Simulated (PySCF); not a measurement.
Vertical excitations of a molecule C5H6O2 from PySCF with TDA-PBE/def2-SVPD, as energy in eV (oscillator strength): 4.96 (0.002), 5.03 (0.002), 5.88 (0.026), 6.18 (0.038), 6.35 (0.015), 6.38 (0.041), 6.51 (0.015), 6.58 (0.022), 6.60 (0.021), 6.69 (0.051). Lowest triplet (TDA): 3.85 eV. The structure is a stationary point at ωB97X-D3(BJ)/def2-SVP. One conformer was computed; it need not be the lowest.

### Question
Pick the molecule that these values belong to.
A) C=C1O[C@H](C)C1=O
B) OCc1ccoc1
C) C=CO[C@@H]1C=CO1
D) C#CC1(C)OCO1

### Answer
C, C=CO[C@@H]1C=CO1
